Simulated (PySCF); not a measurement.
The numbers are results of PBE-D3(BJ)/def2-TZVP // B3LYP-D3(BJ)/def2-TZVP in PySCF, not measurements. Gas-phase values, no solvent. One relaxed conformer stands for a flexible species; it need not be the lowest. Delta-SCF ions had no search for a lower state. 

Reference species (SMILES): `O[SiH2][Si@@H]1O[SiH2]1` (H–O–Si–Si torsion 178°, O–Si–Si–Si torsion -139°) (neutral, multiplicity 1).

- HOMO–LUMO gap: 3.70 eV
- vertical ionisation energy (Delta-SCF): 8.59 eV

Changed species: `O[Si@@H]1O[SiH2][SiH2]1` (H–O–Si–Si torsion 179°).

**Question.** Give the shifts of the HOMO–LUMO gap and vertical ionisation energy (Delta-SCF).

**Answer.** the HOMO–LUMO gap goes up by 1.09 eV, to 4.79 eV; the vertical ionisation energy (Delta-SCF) rises by 0.41 eV, to 9.00 eV.
